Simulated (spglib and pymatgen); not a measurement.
Space group Cmmm (No. 65); a = 4.195 Å, b = 17.446 Å, c = 4.183 Å, α = β = γ = 90.00°

| atom | site | symmetry | x | y | z |
|---|---|---|---|---|---|
| Pr | 4j | m2m | 0.5000 | 0.1418 | 0.5000 |
| Ga | 4i | m2m | 0.0000 | 0.2093 | 0.0000 |
| Ga | 2d | mmm | 0.5000 | 0.5000 | 0.5000 |
| Ga | 2b | mmm | 0.0000 | 0.5000 | 0.0000 |
| Ni | 4i | m2m | 0.0000 | 0.0719 | 0.0000 |

Question: Do the factor-group analysis of the Γ-point phonons.

Answer: Point group mmm, 8 atoms in the primitive cell, 24 modes. Γ = 3Ag + 3B1g + 3B3g + 5B1u + 5B2u + 5B3u. Acoustic: B1u + B2u + B3u. IR active: 4B1u + 4B2u + 4B3u. Raman active: 3Ag + 3B1g + 3B3g. Silent: none. (Labels as in phonopy's character tables, standard setting.)

Question: State what symmetry allows for the dielectric, piezoelectric and elastic tensors.

Answer: 
```
Property                                                                                Value
------------------------  -------------------------------------------------------------------
Point group                                                                               mmm
Centre of inversion                                                                       yes
Chiral (Sohncke) group                                                                     no
Spontaneous polarisation                                                            forbidden
Dielectric tensor                                       3 independent; non-zero ε11, ε22, ε33
Piezoelectric tensor                                                                 all zero
Elastic tensor            9 independent; non-zero C11, C12, C13, C22, C23, C33, C44, C55, C66
```

(Cartesian frame: a along x, b in the xy plane; Voigt indices.)

The structure is the DFT-relaxed one (GGA, GGA+U or r2SCAN) of Materials Project entry mp-1025536. Analysis: spglib and pymatgen, 0.01 Å.
